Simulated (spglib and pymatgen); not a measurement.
Space group P3₂21 (No. 154); a = b = 6.0801 Å, c = 15.2011 Å, α = β = 90.00°, γ = 120.00°

```tsv
atom	site	symmetry	x	y	z
Si	3b	.2.	0.2779	0.2779	0.5000
Cu	6c	1	0.0911	0.6637	0.0904
Pb	3a	.2.	0.4707	0.4707	0.0000
S	6c	1	0.5215	0.0265	0.2783
S	6c	1	0.0967	0.3271	0.1645
```

Question: List the spots of the zero-order Laue zone for the beam along [211].

Answer: one of each Friedel pair, out to 0.60 1/Å (kinematic intensities, thin crystal, no double diffraction; above 0.5 % of the strongest):

```csv
hkl,g (1/Å),d (Å),I (%)
1 -1 -1,0.201,4.976,0.8
0 1 -1,0.201,4.976,0.8
1 0 -2,0.231,4.328,6.3
1 -2 0,0.329,3.040,100
2 -1 -3,0.384,2.607,4.1
1 1 -3,0.384,2.607,4.1
2 -2 -2,0.402,2.488,1.5
0 2 -2,0.402,2.488,1.5
2 0 -4,0.462,2.164,31
2 -3 -1,0.507,1.973,7.4
1 -3 1,0.507,1.973,7.4
3 -2 -4,0.567,1.763,15
1 2 -4,0.567,1.763,15
3 -1 -5,0.601,1.665,22
2 1 -5,0.601,1.665,22
```

Coordinates from mp-555818 of the Materials Project (computed, not measured). Analysis: spglib and pymatgen, 0.01 Å.
